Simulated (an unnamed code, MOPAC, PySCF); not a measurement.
Dissociation curve of SeH, doublet. Each curve is given relative to its own lowest point near equilibrium.

| R / Å | A | B | C | D |
|---|---|---|---|---|
| 1.16 | 53.8 | 71.3 | 68.2 | 68.9 |
| 1.23 | 29.6 | 38.4 | 36.9 | 36.4 |
| 1.33 | 8.8 | 11.8 | 11.7 | 10.5 |
| 1.39 | 2.5 | 3.9 | 4.1 | 3.2 |
| 1.42 | 0.9 | 1.7 | 1.9 | 1.2 |
| 1.47 | 0.0 | 0.0 | 0.0 | 0.0 |
| 1.52 | 1.2 | 0.3 | 0.0 | 0.8 |
| 1.53 | 1.7 | 0.6 | 0.2 | 1.2 |
| 1.64 | 10.7 | 6.7 | 5.3 | 8.5 |
| 1.70 | 18.0 | 11.8 | 10.1 | 14.3 |
| 1.82 | 35.8 | 24.0 | 23.4 | 27.8 |
| 2.00 | 65.2 | 43.4 | 47.6 | 49.1 |
| 2.20 | 91.1 | 62.6 | 64.6 | 70.2 |
| 2.44 | 109.0 | 79.8 | 74.9 | 89.2 |
| 2.64 | 116.6 | 89.0 | 79.3 | 99.5 |
| 2.92 | 121.1 | 96.1 | 82.3 | 107.7 |
| 3.23 | 122.6 | 99.4 | 83.8 | 111.6 |
| 3.62 | 123.0 | 100.9 | 84.5 | 113.4 |
| 3.99 | — | 101.4 | 84.7 | 113.9 |
| 4.39 | — | 101.5 | 84.9 | 114.1 |
| 5.26 | — | 101.6 | 84.9 | 114.2 |

Energies in mEh.

Q: Match the curves with the methods CASSCF(7,5)/def2-SVP run with the unnamed code; full CI/def2-SVP, cores with 3d frozen (unnamed code); PM6, unrestricted, heats of formation run with MOPAC; unrestricted MP2 (frozen core)/3-21G (PySCF).

A: A is PM6; B is CASSCF(7,5); C is UMP2/3-21G; D is FCI.

A dash means that the run gave no value there, or that the column was ended at a point which the program doubted or which failed a test of continuity chosen for this set; such a test can also cut sound points.

The scan ran from 1.16 to 5.85 Å; beyond the distances shown full CI changes its symmetry label. The unrestricted determinant behind UMP2/3-21G is spin-contaminated at 2.00 to 5.26 Å (<S²> up to 1.8, against 0.75 for a pure doublet).
